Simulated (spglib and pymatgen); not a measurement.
La2MgGeO6: a form to analyse

An unreduced description of a crystal follows.

```yaml
crystal:
  lattice:
    - [2.79034, -1.61100, -4.47957]
    - [-2.79034, -1.61100, 8.95913]
    - [0.00000, -3.22201, -8.95913]
  atoms:
    - { symbol: Ge, position: [0.10039, 0.65771, 0.25760] }
    - { symbol: La, position: [0.34980, 0.90712, 0.00819] }
    - { symbol: La, position: [0.85097, 0.40830, 0.50701] }
    - { symbol: Mg, position: [0.60039, 0.15771, 0.75760] }
    - { symbol: O, position: [0.38220, 0.48261, 0.56421] }
    - { symbol: O, position: [0.81858, 0.83281, 0.95099] }
    - { symbol: O, position: [0.99542, 0.96432, 0.49408] }
    - { symbol: O, position: [0.20536, 0.35110, 0.02112] }
    - { symbol: O, position: [0.73240, 0.42123, 0.08250] }
    - { symbol: O, position: [0.46838, 0.89419, 0.43270] }
```

Task: What is the symmetry of this crystal? Give space group, standard cell and sites.

Result: Trigonal, point group -3, Pearson symbol hR10; the primitive cell holds 10 atoms. Sites, in one of the equivalent choices of origin:

Space group R-3, hexagonal axes (No. 148); a = b = 5.581 Å, c = 13.439 Å, α = β = 90.00°, γ = 120.00°

```
atom  site  symmetry       x       y       z
----  ----  --------  ------  ------  ------
La      6c        3.  0.0000  0.0000  0.2506
Mg      3a       -3.  0.0000  0.0000  0.0000
Ge      3b       -3.  0.0000  0.0000  0.5000
O      18f         1  0.2400  0.3484  0.0849
```

Structure: Materials Project mp-11585, relaxed with DFT. By spglib and pymatgen, symprec 0.01 Å.
